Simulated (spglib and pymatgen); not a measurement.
## Na₅Nd₄Si₄O₁₆F: a form to analyse

This cell was written in a non-standard basis with a shifted origin.

```xyz
30
Lattice="2.4562 -1.9373 8.2774 4.9371 -5.4684 4.9014 10.2495 -0.0352 -5.7697" Properties=species:S:1:pos:R:3 pbc="T T T"
F     14.5202    -5.5745     2.9977
Na     8.2099    -1.8090     3.4655
Na     8.8125    -5.4540     2.9723
Na    13.2798    -3.8090     4.6857
Na    10.0628    -5.7798     8.6781
Na     5.5597    -3.7164     3.5130
Nd     7.3176    -1.3690    -2.0601
Nd    10.3128    -1.6474     0.0570
Nd    13.8952    -4.1822     0.8946
Nd     6.4316    -4.1274     9.0663
O      5.5457    -0.6969    -0.2779
O      6.0985    -1.8379     2.0670
O     12.1038    -3.4361    -0.5433
O     11.7366    -1.8702     1.9952
O      8.5711    -5.3228     6.7838
O      6.9708    -6.3697     9.4957
O      2.2029    -0.7650    -0.0675
O      9.7302    -3.5685     1.5519
O      5.9473    -4.8029     6.7634
O     11.7386    -4.7382     6.5054
O      8.0095    -1.2560     0.2669
O     10.5246    -2.9002     4.0324
O      7.6025    -3.5900     5.0047
O      2.8719    -2.7484     2.8401
O     12.0870    -4.4697     2.5200
O      4.2765    -2.2944     5.1039
Si    11.0114    -3.2536     2.5197
Si    11.5644    -6.2199     5.8650
Si     7.2722    -4.9588     5.8380
Si     2.7968    -2.3269     4.4062
```

Question: Find the space group, the conventional cell and the occupied Wyckoff positions.

Answer: Tetragonal, point group -4, Pearson symbol tI60; the primitive cell holds 30 atoms. Sites, in one of the equivalent choices of origin:

Space group I-4 (No. 82); a = b = 11.899 Å, c = 5.479 Å, α = β = γ = 90.00°

```csv
atom,site,symmetry,x,y,z
Na,8g,1,0.0881,0.3948,0.0170
Na,2b,-4..,0.0000,0.0000,0.5000
Nd,8g,1,0.1172,0.8160,0.0211
Si,8g,1,0.3986,0.2523,0.0092
O,8g,1,0.1161,0.6057,0.0308
O,8g,1,0.0459,0.1834,0.2773
O,8g,1,0.4639,0.2839,0.2611
O,8g,1,0.2695,0.2981,0.0530
F,2a,-4..,0.0000,0.0000,0.0000
```

Structure: Materials Project mp-1192521, relaxed with DFT. (spglib and pymatgen; tolerance 0.01 Å.)
